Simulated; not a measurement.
# NO on Ru(0001): change of the work function

How does NO on the hcp site change the work function of Ru(0001) as the layer fills?

Method: plane-wave DFT, PBE, built-in PAW, in the first sound run; inputs show where later runs differ.

## 1. Set-up

The cell holds 4 atoms: 4 Ru. Its edges and angles: a = 2.700 Å, b = 2.700 Å, c = 24.415 Å, α = 90.0°, β = 90.0°, γ = 60.0°. Vacuum lies along c.

## 2. The clean slab

The bare slab comes first, as the zero from which every change is counted. The two lowest layers are held at bulk places and the upper ones relax. The dipole correction removes the false field that a one-sided slab makes across the periodic vacuum, so each face gets a flat vacuum level of its own.

Contents of input.yaml:

```yaml
crystal:
  lattice:
    - [2.7, 0.0, 0.0]
    - [1.35, 2.3382685902, 0.0]
    - [0.0, 0.0, 24.4152]
  atoms:
    - { symbol: Ru, position: [0.6666666667, 0.6666666667, 0.3686228251] }
    - { symbol: Ru, position: [0.0, 0.0, 0.4562076084] }
    - { symbol: Ru, position: [0.6666666667, 0.6666666667, 0.5437923916] }
    - { symbol: Ru, position: [0.0, 0.0, 0.6313771749] }
kpoints:
  mp_grid: { grid: [13, 13, 1] }
hamiltonian:
  xc: pbe
scf:
  occupations: { method: fermi_dirac, width: 0.1 }
  convergence: { dr2_threshold: 1.0e-08 }
efield:
  axis: 3
  dipole_correction: true
  ramp_position: 0.97
  ramp_width: 0.06
relax:
  f_tol: 0.02
  max_steps: 60
  constraints: [{ sites: [0, 1] }]
output:
  write_potential: true
  write_density: true
  volumetric_format: npy
```

The run is started by

```
dft run input.yaml --threads 4 --pin off --max-ram 12288MiB --backend cpu --events-out ev --progress --plain --runs-dir out
```

Numbers of over 12 decimals in the logs are rounded to 6 here.

Log:

```text
Engine: dft, aarch64-unknown-linux-gnu
Pseudopotentials: kind: paw
Pseudopotential: Ru, paw, valence charge 16, recommended cutoff 420 eV (normal), Ru.paw
Functional definition: PBE
  parameter kappa = 0.804
  parameter beta = 0.066725
  exchange = pbe_x(kappa = kappa, mu = beta*pi^2/3)
  correlation = pbe_c(beta = beta)
Crystal: 4 atoms, lattice volume = 154.141 Å³
Basis set: ecut = 420 eV, 3063 PW (Γ), exchange–correlation on 40×40×360 points (8 copies of the dense FFT grid, shifted against one another)
Bands: 39, of which v1, the nominal top of the filled ones, is band 32 counted from 1 (31 counted from 0)
Symmetry: 6 space group operations
k-points: 21 of 169 (time reversal used)
Non-local potential: Ru, projectors of the file, l = 0: 3, l = 1: 2, l = 2: 2, l = 3: 1
PAW form: soft (Blöchl's): semilocal exchange-correlation on the pseudo side does not see the compensation charge
PAW one-centre angular grid: Ru, 590 points (default); XC on 64 Gauss nodes
Initial density: superposition of atomic densities (neutral atoms: chi_scale 0, normalization atom), corrected by the library's trained network
Initial wavefunctions: pseudopotential atomic-orbital guess
Functional: x = pbe(κ = 0.804, μ = 0.219515), c = pbe(β = 0.066725)
SCF iter   1: F=—  HF=-23512.720402 eV  |F-HF|=—  |Δ(HF+E_count)|=         —  Δρ=7.21e-3  dr2=2.92e-1  ethr=1.77e-3  p=0.000 e·Å  D=2.55e-14 V/Å  ΔV_dip=-0.00 eV  dr2_dipole=1.56e-7  V_vac-E_F(+/−)=4.74/4.74 eV  ⟨swp⟩=7.6  Hψ=3643  notcnv=0
efield: sawtooth ramp at fractional position 0.9700 (set: `efield.ramp_position`, or a place that a band, a saddle search or an elastic batch's reference lends), width 0.0600; the density the first Hamiltonian is built on has a dipole p = 0.000 e·Å; the dipole correction subtracts the counter field D = 2.55e-14 V/Å, which shifts the + side's vacuum level by -0.00 eV against the − side's; the planar-averaged density in the ramp window peaks in size at 5.1e-6 e/Å³
preconditioner: auto → LDOS  [metal: Δε(μ)=0.017 eV  Ē_g=4.714 eV  σ=0.100 eV  W_gap=0.04  n_scr=18 (ndim 8)  ℏωp=16.9 eV  f_vac=0.584  D(μ)=4.86/eV (n_scr^D=18)  β→1.0]
SCF iter   2: F=—  HF=-23512.718036 eV  |F-HF|=—  |Δ(HF+E_count)|=   2.37e-3  Δρ=2.12e-3  dr2=1.05e-2  ethr=4.56e-4  p=0.000 e·Å  D=5.18e-6 V/Å  ΔV_dip=-0.00 eV  dr2_dipole=1.82e-9  V_vac-E_F(+/−)=4.99/4.99 eV  ⟨swp⟩=1.2  Hψ=993  notcnv=0
SCF iter   3: F=—  HF=-23512.716639 eV  |F-HF|=—  |Δ(HF+E_count)|=   1.40e-3  Δρ=6.12e-4  dr2=8.22e-4  ethr=1.63e-5  p=0.000 e·Å  D=1.15e-5 V/Å  ΔV_dip=-0.00 eV  dr2_dipole=2.13e-7  V_vac-E_F(+/−)=5.04/5.04 eV  ⟨swp⟩=2.3  Hψ=1371  notcnv=0
SCF iter   4: F=—  HF=-23512.716589 eV  |F-HF|=—  |Δ(HF+E_count)|=   5.04e-5  Δρ=1.81e-4  dr2=1.93e-4  ethr=1.28e-6  p=-0.000 e·Å  D=-3.23e-6 V/Å  ΔV_dip=0.00 eV  dr2_dipole=9.99e-8  V_vac-E_F(+/−)=5.06/5.06 eV  ⟨swp⟩=2.1  Hψ=1241  notcnv=0
SCF iter   5: F=—  HF=-23512.716566 eV  |F-HF|=—  |Δ(HF+E_count)|=   2.24e-5  Δρ=7.56e-5  dr2=1.96e-5  ethr=3.02e-7  p=0.000 e·Å  D=1.91e-6 V/Å  ΔV_dip=-0.00 eV  dr2_dipole=1.49e-9  V_vac-E_F(+/−)=5.07/5.07 eV  ⟨swp⟩=3.3  Hψ=1516  notcnv=0
SCF iter   6: F=—  HF=-23512.716563 eV  |F-HF|=—  |Δ(HF+E_count)|=   3.48e-6  Δρ=2.78e-5  dr2=1.72e-6  ethr=3.06e-8  p=-0.000 e·Å  D=-7.33e-7 V/Å  ΔV_dip=0.00 eV  dr2_dipole=7.78e-10  V_vac-E_F(+/−)=5.08/5.08 eV  ⟨swp⟩=2.2  Hψ=1233  notcnv=0
SCF iter   7: F=—  HF=-23512.716565 eV  |F-HF|=—  |Δ(HF+E_count)|=   1.72e-6  Δρ=9.74e-6  dr2=1.48e-7  ethr=2.69e-9  p=-0.000 e·Å  D=-5.60e-7 V/Å  ΔV_dip=0.00 eV  dr2_dipole=2.97e-14  V_vac-E_F(+/−)=5.08/5.08 eV  ⟨swp⟩=2.7  Hψ=1590  notcnv=0
SCF iter   8: F=—  HF=-23512.716565 eV  |F-HF|=—  |Δ(HF+E_count)|=   3.56e-7  Δρ=2.95e-6  dr2=1.12e-8  ethr=2.32e-10  p=-0.000 e·Å  D=-3.49e-8 V/Å  ΔV_dip=0.00 eV  dr2_dipole=1.59e-13  V_vac-E_F(+/−)=5.08/5.08 eV  ⟨swp⟩=2.6  Hψ=1366  notcnv=0
SCF iter   9: F=-23512.716565 eV  HF=-23512.716565 eV  |F-HF|=3.58e-9  |Δ(HF+E_count)|=   3.47e-8  Δρ=6.53e-7  dr2=8.38e-10  ethr=1.56e-11  p=-0.000 e·Å  D=-1.31e-7 V/Å  ΔV_dip=0.00 eV  dr2_dipole=9.49e-12  V_vac-E_F(+/−)=5.08/5.08 eV  ⟨swp⟩=10.1  Hψ=5922  notcnv=0
SCF 1 converged in 9 iterations: F = -23512.716565 eV  dr2 = 8.38e-10
  greatest PAW one-centre occupation: 0.998 electrons in one spin orbital (limit 2), on the Ru atom at site 3 (counted from 0), in its partial waves of l = 0
relax step   1: F+E_penalty+E_count = -23512.71656510 eV  Δ(F+E_penalty+E_count) = +0.000e0 eV  max|allowed force component| = 5.687e-1 eV/Å  Δτ_max = 0.0000 Å  (9 SCF iters, accepted)
Initial density: handed on by an earlier stage of this run
Initial wavefunctions: those handed on with the density
iter 1 solved again at ethr=3.28e-4 eV; its pass at ethr=3.10e-3 eV (dr2=2.10e-1 eV) is discarded
SCF iter   1: F=—  HF=-23512.734557 eV  |F-HF|=—  |Δ(HF+E_count)|=         —  Δρ=4.55e-3  dr2=1.86e-1  ethr=3.28e-4  p=-0.000 e·Å  D=-1.64e-8 V/Å  ΔV_dip=0.00 eV  dr2_dipole=5.81e-2  V_vac-E_F(+/−)=5.07/5.07 eV  ⟨swp⟩=1.4  Hψ=2543  notcnv=0
efield: sawtooth ramp at fractional position 0.9700 (set: `efield.ramp_position`, or a place that a band, a saddle search or an elastic batch's reference lends), width 0.0600; the density the first Hamiltonian is built on has a dipole p = -0.000 e·Å; the dipole correction subtracts the counter field D = -1.64e-8 V/Å, which shifts the + side's vacuum level by +0.00 eV against the − side's; the planar-averaged density in the ramp window peaks in size at 1.2e-6 e/Å³
preconditioner: auto → LDOS  [metal: Δε(μ)=0.006 eV  Ē_g=4.782 eV  σ=0.100 eV  W_gap=0.01  n_scr=18 (ndim 8)  ℏωp=16.9 eV  f_vac=0.589  D(μ)=4.90/eV (n_scr^D=18)  β→1.0]
SCF iter   2: F=—  HF=-23512.731296 eV  |F-HF|=—  |Δ(HF+E_count)|=   3.26e-3  Δρ=1.54e-3  dr2=8.45e-3  ethr=2.91e-4  p=0.001 e·Å  D=1.44e-3 V/Å  ΔV_dip=-0.04 eV  dr2_dipole=7.65e-4  V_vac-E_F(+/−)=5.02/5.06 eV  ⟨swp⟩=1.8  Hψ=925  notcnv=0
SCF iter   3: F=—  HF=-23512.731483 eV  |F-HF|=—  |Δ(HF+E_count)|=   1.87e-4  Δρ=1.65e-3  dr2=1.01e-2  ethr=1.32e-5  p=0.002 e·Å  D=1.86e-3 V/Å  ΔV_dip=-0.05 eV  dr2_dipole=1.82e-4  V_vac-E_F(+/−)=5.02/5.07 eV  ⟨swp⟩=3.0  Hψ=1759  notcnv=0
SCF iter   4: F=—  HF=-23512.729034 eV  |F-HF|=—  |Δ(HF+E_count)|=   2.45e-3  Δρ=2.70e-4  dr2=2.25e-4  ethr=1.32e-5  p=0.002 e·Å  D=1.79e-3 V/Å  ΔV_dip=-0.04 eV  dr2_dipole=1.54e-5  V_vac-E_F(+/−)=5.02/5.06 eV  ⟨swp⟩=2.4  Hψ=1265  notcnv=0
SCF iter   5: F=—  HF=-23512.728993 eV  |F-HF|=—  |Δ(HF+E_count)|=   4.01e-5  Δρ=6.51e-5  dr2=1.55e-5  ethr=3.52e-7  p=0.001 e·Å  D=1.73e-3 V/Å  ΔV_dip=-0.04 eV  dr2_dipole=4.01e-7  V_vac-E_F(+/−)=5.02/5.06 eV  ⟨swp⟩=3.1  Hψ=1625  notcnv=0
SCF iter   6: F=—  HF=-23512.729002 eV  |F-HF|=—  |Δ(HF+E_count)|=   8.14e-6  Δρ=2.78e-5  dr2=1.49e-6  ethr=2.41e-8  p=0.002 e·Å  D=1.76e-3 V/Å  ΔV_dip=-0.04 eV  dr2_dipole=2.31e-8  V_vac-E_F(+/−)=5.02/5.06 eV  ⟨swp⟩=2.4  Hψ=1314  notcnv=0
SCF iter   7: F=—  HF=-23512.729002 eV  |F-HF|=—  |Δ(HF+E_count)|=   8.52e-7  Δρ=7.79e-6  dr2=1.88e-7  ethr=2.33e-9  p=0.002 e·Å  D=1.79e-3 V/Å  ΔV_dip=-0.04 eV  dr2_dipole=6.00e-9  V_vac-E_F(+/−)=5.01/5.06 eV  ⟨swp⟩=3.0  Hψ=1526  notcnv=0
SCF iter   8: F=—  HF=-23512.729003 eV  |F-HF|=—  |Δ(HF+E_count)|=   1.32e-7  Δρ=2.85e-6  dr2=2.67e-8  ethr=2.94e-10  p=0.002 e·Å  D=1.79e-3 V/Å  ΔV_dip=-0.04 eV  dr2_dipole=5.35e-11  V_vac-E_F(+/−)=5.01/5.06 eV  ⟨swp⟩=2.5  Hψ=1352  notcnv=0
SCF iter   9: F=-23512.729003 eV  HF=-23512.729003 eV  |F-HF|=7.77e-9  |Δ(HF+E_count)|=   7.55e-8  Δρ=1.13e-6  dr2=3.58e-9  ethr=1.56e-11  p=0.002 e·Å  D=1.80e-3 V/Å  ΔV_dip=-0.04 eV  dr2_dipole=3.40e-10  V_vac-E_F(+/−)=5.01/5.06 eV  ⟨swp⟩=10.7  Hψ=6234  notcnv=0
SCF 2 converged in 9 iterations: F = -23512.729003 eV  dr2 = 3.58e-9
relax step   2: F+E_penalty+E_count = -23512.72900266 eV  Δ(F+E_penalty+E_count) = -1.244e-2 eV  max|allowed force component| = 2.629e-1 eV/Å  Δτ_max = 0.0691 Å  (9 SCF iters, accepted)
SCF iter   1: F=—  HF=-23512.733546 eV  |F-HF|=—  |Δ(HF+E_count)|=         —  Δρ=2.32e-3  dr2=4.65e-2  ethr=6.05e-4  p=0.002 e·Å  D=1.80e-3 V/Å  ΔV_dip=-0.04 eV  dr2_dipole=1.26e-2  V_vac-E_F(+/−)=5.02/5.06 eV  ⟨swp⟩=2.4  Hψ=1350  notcnv=0
efield: sawtooth ramp at fractional position 0.9700 (set: `efield.ramp_position`, or a place that a band, a saddle search or an elastic batch's reference lends), width 0.0600; the density the first Hamiltonian is built on has a dipole p = 0.002 e·Å; the dipole correction subtracts the counter field D = 1.80e-3 V/Å, which shifts the + side's vacuum level by -0.04 eV against the − side's; the planar-averaged density in the ramp window peaks in size at 1.5e-6 e/Å³
preconditioner: auto → LDOS  [metal: Δε(μ)=0.016 eV  Ē_g=4.749 eV  σ=0.100 eV  W_gap=0.04  n_scr=18 (ndim 8)  ℏωp=16.9 eV  f_vac=0.586  D(μ)=4.94/eV (n_scr^D=18)  β→1.0]
SCF iter   2: F=—  HF=-23512.732789 eV  |F-HF|=—  |Δ(HF+E_count)|=   7.57e-4  Δρ=7.23e-4  dr2=2.24e-3  ethr=7.27e-5  p=0.001 e·Å  D=1.69e-3 V/Å  ΔV_dip=-0.04 eV  dr2_dipole=5.51e-4  V_vac-E_F(+/−)=5.02/5.06 eV  ⟨swp⟩=1.2  Hψ=991  notcnv=0
SCF iter   3: F=—  HF=-23512.732656 eV  |F-HF|=—  |Δ(HF+E_count)|=   1.33e-4  Δρ=6.97e-4  dr2=1.49e-3  ethr=3.49e-6  p=0.001 e·Å  D=1.11e-3 V/Å  ΔV_dip=-0.03 eV  dr2_dipole=1.08e-4  V_vac-E_F(+/−)=5.03/5.06 eV  ⟨swp⟩=3.0  Hψ=1765  notcnv=0
SCF iter   4: F=—  HF=-23512.732358 eV  |F-HF|=—  |Δ(HF+E_count)|=   2.98e-4  Δρ=2.53e-4  dr2=1.97e-4  ethr=2.33e-6  p=0.001 e·Å  D=1.15e-3 V/Å  ΔV_dip=-0.03 eV  dr2_dipole=3.60e-5  V_vac-E_F(+/−)=5.03/5.06 eV  ⟨swp⟩=2.0  Hψ=1128  notcnv=0
SCF iter   5: F=—  HF=-23512.732332 eV  |F-HF|=—  |Δ(HF+E_count)|=   2.65e-5  Δρ=4.90e-5  dr2=9.78e-6  ethr=3.08e-7  p=0.001 e·Å  D=1.25e-3 V/Å  ΔV_dip=-0.03 eV  dr2_dipole=9.24e-7  V_vac-E_F(+/−)=5.03/5.06 eV  ⟨swp⟩=2.2  Hψ=1308  notcnv=0
SCF iter   6: F=—  HF=-23512.732330 eV  |F-HF|=—  |Δ(HF+E_count)|=   2.10e-6  Δρ=1.38e-5  dr2=4.37e-7  ethr=1.53e-8  p=0.001 e·Å  D=1.26e-3 V/Å  ΔV_dip=-0.03 eV  dr2_dipole=8.07e-9  V_vac-E_F(+/−)=5.03/5.06 eV  ⟨swp⟩=2.5  Hψ=1587  notcnv=0
SCF iter   7: F=—  HF=-23512.732330 eV  |F-HF|=—  |Δ(HF+E_count)|=   1.59e-7  Δρ=4.30e-6  dr2=5.39e-8  ethr=6.84e-10  p=0.001 e·Å  D=1.26e-3 V/Å  ΔV_dip=-0.03 eV  dr2_dipole=8.06e-9  V_vac-E_F(+/−)=5.03/5.06 eV  ⟨swp⟩=2.8  Hψ=1596  notcnv=0
SCF iter   8: F=-23512.732330 eV  HF=-23512.732330 eV  |F-HF|=9.12e-9  |Δ(HF+E_count)|=   4.31e-8  Δρ=1.41e-6  dr2=7.22e-9  ethr=1.56e-11  p=0.001 e·Å  D=1.26e-3 V/Å  ΔV_dip=-0.03 eV  dr2_dipole=1.61e-10  V_vac-E_F(+/−)=5.03/5.06 eV  ⟨swp⟩=11.0  Hψ=6417  notcnv=0
SCF 3 converged in 8 iterations: F = -23512.732330 eV  dr2 = 7.22e-9
relax step   3: F+E_penalty+E_count = -23512.73233009 eV  Δ(F+E_penalty+E_count) = -3.327e-3 eV  max|allowed force component| = 1.603e-2 eV/Å  Δτ_max = 0.0311 Å  (8 SCF iters, accepted)
NSCF: frozen V_eff on 21 k-points
the band table was solved once a step of the walk had ended and its energy, with any forces and stress, was formed, with the checks that follow a solve (3588 applications of the Hamiltonian). They found nothing against the state; the energy, forces and stress were not computed again (output.eigenvalues in the input reference)
WARN: The input density's exchange-correlation potential varies sharply where the density is thin. Do not read a vacuum level from v_tot or v_xc, or from such a field of the output density. On a cell that repeats whose density bears no net charge and no dipole along the vacuum's axis use v_es (v_loc + v_h of the components); under efield.dipole_correction with no amplitude use v_es + v_field, which holds any external [...]
SCF converged after 8 iterations
Free energy (F): -23512.732330 eV
Harris-Foulkes:  -23512.732330 eV  (|F-HF|=9.12e-9)
Internal energy: -23512.571401 eV  (E = F + TS)
E sigma→0 (E₀):  -23512.651866 eV
Entropy (-TS):   -0.160929 eV (-40.232 meV/atom)
Fermi energy:    5.082698 eV
Dipole field:    D = 0.001282 V/Å  (p = 0.001092 e·Å, saw-weighted, corrected)
Work function:   Φ+ = 5.0297 eV   Φ− = 5.0610 eV
Levels:          The Fermi level and band energies are counted from a zero that moves with the ramp; work functions are not
--- Per-component energies (eV) ---
  E_band       = -1381.779936
  E_kinetic    = 2053.729410
  E_local      = -108503.048941  (includes V_loc(G=0)·N_el)
  E_nonlocal   = 1374.272099
  E_hartree    = 52766.973223
  E_xc         = -759.275095
  E_vxc        = -952.836403  (∫ρ·V_xc dr)
  E_paw        = -13843.631280  (= ΣΔE_a)
  E_vpaw       = -887.854998  (= ΣTr[D̂ρ^β])
  E_aug_tail   = -0.000771  (compensation charges beyond the density's cutoff)
  E_efield     = 0.000001  (sawtooth field / dipole correction)
  E_vefield    = 0.000354  (∫n·V_field dr)
  E_ewald      = 43398.409952
  E_smearing   = -0.160929  (= −TS)
  E_closure    = -0.000000  (closes the sum)
  Σ components = -23512.732330   (vs F -23512.732330, Δ=0.00e0)
--- Forces (eV/Å), atoms counted from 1 ---
  atom   1  Ru     0.00000000     0.00000000     0.52167281
  atom   2  Ru    -0.00000000     0.00000000    -0.50687210
  atom   3  Ru    -0.00000000    -0.00000000    -0.01602522
  atom   4  Ru    -0.00000000     0.00000000     0.00121744
  max |Σ_I F_I| component: 7.07e-6 eV/Å
--- Band table (eV; the first three rows and the last of 21) ---
  k-point 0: bands = [... 28 lower, 3.1048, 3.1048, 3.3074, 4.2667, 4.2667, 5.1722, 5.2424, 5.2424, ... 3 higher]
  k-point 1: bands = [... 28 lower, 3.1072, 3.2475, 3.3708, 4.1224, 4.2142, 4.7442, 5.0216, 5.1917, ... 3 higher]
  k-point 2: bands = [... 28 lower, 3.2440, 3.4232, 3.6628, 3.6911, 4.1403, 4.2651, 4.7995, 5.1010, ... 3 higher]
  k-point 20: bands = [... 28 lower, 3.1763, 3.8359, 4.4677, 5.6416, 5.6738, 5.8513, 6.2428, 6.4258, ... 3 higher]
--- Relaxed structure (3 steps of the walk, 3 accepted, 0 SCFs on fresh bases) ---
  F+E_penalty+E_count = -23512.73233009 eV   max|allowed force component| = 1.603e-2 eV/Å
  atoms:
    - { symbol: Ru, position: [0.666667, 0.666667, 0.3686228251] }
    - { symbol: Ru, position: [0.0, 0.0, 0.456208] }
    - { symbol: Ru, position: [0.666667, 0.666667, 0.544645] }
    - { symbol: Ru, position: [-1.5625773380187427e-18, 0, 0.629821] }
```

Run time: 8.1 s. Hardware: 4 threads of Arm Neoverse V2, shared host; peak memory 0.46 GiB; 31 s of CPU time.

The steps of the relaxation:

| step | energy less that of the first step (eV) | largest force component (eV/Å) |
| --- | --- | --- |
| 1 | 0.0000 | 0.5687 |
| 2 | -0.0124 | 0.2629 |
| 3 | -0.0158 | 0.0160 |

Forces are held to the 6 operations that the run works with; a distortion that breaks them can't arise in this run.

The atoms that moved most (Å):

| atom | dx | dy | dz | length |
| --- | --- | --- | --- | --- |
| Ru4 | 0.000 | 0.000 | -0.038 | 0.038 |
| Ru3 | 0.000 | 0.000 | 0.021 | 0.021 |

This step gave:

- energy at zero smearing: -23512.6519 eV
- work function, upper face: 5.030 eV
- work function, lower face: 5.061 eV
- dipole along the normal: 0.001092 e·Å
- step between the vacuum levels: -0.03130 eV

Running mean over 2.138 Å of the planar mean; the ramp of the sawtooth is left out. Electron's electrostatic potential energy less the Fermi level against z:

| z (Å) | electron's electrostatic potential energy less the Fermi level (eV) |
| --- | --- |
| 3.0 | 5.06 |
| 3.5 | 5.06 |
| 4.0 | 5.06 |
| 4.5 | 5.06 |
| 5.0 | 5.05 |
| 5.5 | 5.03 |
| 6.0 | 4.97 |
| 6.5 | 4.74 |
| 7.0 | 3.92 |
| 7.5 | 0.726 |
| 8.0 | -6.29 |
| 8.5 | -12.4 |
| 9.0 | -14.3 |
| 9.5 | -14.5 |
| 10.0 | -14.7 |
| 10.5 | -14.7 |
| 11.0 | -14.8 |
| 11.5 | -14.8 |
| 12.0 | -14.6 |
| 12.5 | -14.6 |
| 13.0 | -14.9 |
| 13.5 | -15.0 |
| 14.0 | -15.5 |
| 14.5 | -15.5 |
| 15.0 | -14.9 |
| 15.5 | -14.2 |
| 16.0 | -11.4 |
| 16.5 | -4.44 |
| 17.0 | 1.86 |
| 17.5 | 4.20 |
| 18.0 | 4.79 |
| 18.5 | 4.96 |
| 19.0 | 5.01 |
| 19.5 | 5.02 |
| 20.0 | 5.03 |
| 20.5 | 5.03 |
| 21.0 | 5.03 |

The relaxation took 3 steps and lowered the energy by 0.016 eV; the largest force on the free atoms ends at 0.016 eV/Å.

The work function of the upper face is 5.03 eV.

(Continued in part 2 of 5.)

[Logs are printed without paths, hosts, clocks, repeated set-up lines and the standing remarks that a program may print on its own settings, such as how far it seeks lower states.]

[Hosts, paths, dates, database ids (printed as entryN), source tags and the programs' standing remarks are cut or masked in the printed files.]

[Maps of the electrostatic potential energy from the program leave out the sawtooth potential of an applied field or a dipole correction, so their vacuum need not be flat; planar profiles and work functions include it.]
